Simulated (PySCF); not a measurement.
Bonds broken one at a time in the series Al CH3-H. All species are isolated molecules in the gas phase. Strings in code marks are SMILES.

Method: B3LYP-D3(BJ)/def2-TZVP // PBE0-D4/def2-TZVP run with PySCF. B3LYP has the VWN-RPA correlation part, as in Gaussian. 

```csv
species,dipole moment (D)
radical fragment (`[CH3]`),0.00
radical fragment (`[CH3][Al][CH3]`),0.32
whole molecule (`[CH3][AlH][CH3]`),0.65
whole molecule (`[CH3][AlH2]`),0.73
radical fragment (`[AlH2]`),0.50
whole molecule (`[AlH3]`),0.00
```
